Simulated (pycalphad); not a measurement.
All values are pycalphad results on the COST 507 light-alloy database (1999) (1 atm), not direct measurements. These are 1990s assessments: newer ones move some temperatures and phases.

Molar enthalpy of Mg-70.46Zn (wt.%) in equilibrium (SER reference):

| T (K) | H (kJ/mol) | phases |
|---|---|---|
| 1150 | 28.02 | liquid |
| 1100 | 26.31 | liquid |
| 1050 | 24.55 | liquid |
| 1000 | 22.74 | liquid |
| 950 | 20.88 | liquid |
| 900 | 18.98 | liquid |
| 850 | 17.05 | liquid |
| 825 | 16.08 | liquid |
| 800 | 15.11 | liquid |
| 750 | 10.69 | liquid + LAVES_C14 |
| 700 | 7.51 | liquid + LAVES_C14 |
| 650 | 4.13 | MG2ZN3 + liquid |
| 600 | -0.42 | MGZN + MG7ZN3 |
| 575 | -1.17 | MGZN + hcp |
| 550 | -1.87 | MGZN + hcp |
| 500 | -3.26 | MGZN + hcp |
| 450 | -4.61 | MGZN + hcp |
| 400 | -5.94 | MGZN + hcp |
| 350 | -7.25 | MGZN + hcp |

Cooling from 800 K to 600 K, across the freezing range, releases 15.5 kJ/mol, or 356 J/g. The slope is 39 J/(mol K) in the liquid and 30 J/(mol K) just below the solidus, where it includes any heat of precipitation. Liquidus 792 K, solidus 614 K. Changes were sought between steps of 25 K, so a narrower field can be missed.

Database names, with the compositions (at.%) that they take in these runs: LAVES_C14: Zn 66 Mg 34; MG2ZN3: Zn 60 Mg 40; MGZN: Zn 52 Mg 48; MG7ZN3: Mg 72 Zn 28.
